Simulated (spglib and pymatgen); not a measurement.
Simulated powder pattern, Co Kα, λ = 1.79026 Å (kinematic, ideal powder, no thermal factors, no anomalous dispersion; the 14 strongest lines at most, above 1 %, up to 2θ = 90°):

```csv
2θ (°),I/Imax (%)
20.50,32
29.36,100
30.36,20
31.52,83
32.01,70
32.86,25
37.03,40
37.09,31
38.40,22
39.25,26
39.27,28
46.20,35
57.00,22
69.17,19
```

### Question
Pick the candidate that matches the pattern.
A. SbAsO3, P2₁/c (No. 14), a = 4.5824 Å, b = 13.1808 Å, c = 6.8043 Å, α = γ = 90.00°, β = 126.87°
B. Re2SbO6, C2/c (No. 15), a = 16.0883 Å, b = 4.9589 Å, c = 5.5048 Å, α = γ = 90.00°, β = 91.70°
C. SbHO3, Fdd2 (No. 43), a = 9.9260 Å, b = 10.6229 Å, c = 10.6054 Å, α = β = γ = 90.00°
D. TlSbO3, P-31c (No. 163), a = b = 5.3307 Å, c = 14.7264 Å, α = β = 90.00°, γ = 120.00°

### Answer
A, SbAsO3, P2₁/c (No. 14), a = 4.5824 Å, b = 13.1808 Å, c = 6.8043 Å, α = γ = 90.00°, β = 126.87°

Other candidates: SbHO3, DFT-relaxed, Materials Project mp-626218; Re2SbO6, DFT-relaxed, Materials Project mp-15910; TlSbO3, DFT-relaxed, Materials Project mp-557787.

Coordinates from mp-28109 of the Materials Project (computed, not measured). By spglib and pymatgen, symprec 0.01 Å.
